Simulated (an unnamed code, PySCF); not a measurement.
Potential energy curve for SMILES P, singlet. The P1–H4 bond (P1 also carries H, H; H4 carries nothing else) is pulled apart rigidly from the PBE0/def2-TZVP optimised geometry.

RKS-CAM-B3LYP = restricted CAM-B3LYP/cc-pVTZ (PySCF); MRCISD+Q = FIC MRCISD+Q on CASSCF(8,7)/cc-pVTZ, frozen core (unnamed code).

Energies relative to the lowest point of each curve near equilibrium, in kcal/mol:

| R / Å | RKS-CAM-B3LYP |
|---|---|
| 1.12 | 36.1 |
| 1.38 | 0.3 |
| 1.42 | 0.0 |
| 1.47 | 0.6 |
| 1.48 | 0.9 |
| 1.56 | 4.0 |
| 1.64 | 8.8 |
| 1.75 | 16.8 |
| 1.92 | 30.7 |
| 2.37 | 66.6 |
| 3.50 | 122.5 |
| 3.82 | 131.2 |

Question: What does MRCISD+Q give at the same points?

Answer: 1.12: 36.3; 1.38: 0.4; 1.42: 0.0; 1.47: 0.6; 1.48: 0.8; 1.56: 3.8; 1.64: 8.3; 1.75: 15.9; 1.92: 28.8; 2.37: 58.6; 3.50: 83.3; 3.82: 84.3 (kcal/mol).

At the longest distance RKS-CAM-B3LYP leaves fractional charges on the fragments, a sign of delocalisation error or of the restricted form. The restricted form behind RKS-CAM-B3LYP keeps the bonding electrons paired and can't separate into open-shell fragments.
